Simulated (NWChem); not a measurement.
System: C2H4F2OSi; SMILES F[Si]1(COC1)F

```xyz
10

F      0.0000     1.2819     1.4085
Si     0.0000     0.0000     0.4289
F      0.0000    -1.2819     1.4085
C     -1.1534     0.0000    -1.0473
O      0.0000     0.0000    -1.9025
C      1.1534     0.0000    -1.0473
H     -1.7791    -0.8954    -1.2076
H     -1.7791     0.8954    -1.2076
H      1.7791     0.8954    -1.2076
H      1.7791    -0.8954    -1.2076
```
Atoms are numbered in this order, from 1.

Program: NWChem. Pople sets run with spherical d functions. Coordinates come from a PBE0/def2-SVP optimisation. B3LYP is NWChem's, with the RPA form of VWN correlation. GIAO values for the isolated, static molecule; σ is the absolute isotropic shielding, δ = σ(reference) − σ with the isolated reference molecule computed at the same levels (13C: tetramethylsilane, 19F: trichlorofluoromethane, 1H: tetramethylsilane, 17O: water, 29Si: tetramethylsilane).

For level LDA (Slater exchange, VWN5)/pcSseg-1:

| Property | Value |
|---|---|
| δ Si2 (ppm) | -5.2 |
| δ C4 (ppm) | 89.5 |
| δ O5 (ppm) | 4.6 |
| δ H7 (ppm) | 5.03 |

**Question.** How do the values read with level B3LYP/6-311G** instead?

**Answer.** δ Si2 (ppm): -10.0
δ C4 (ppm): 81.7
δ O5 (ppm): 11.0
δ H7 (ppm): 4.54
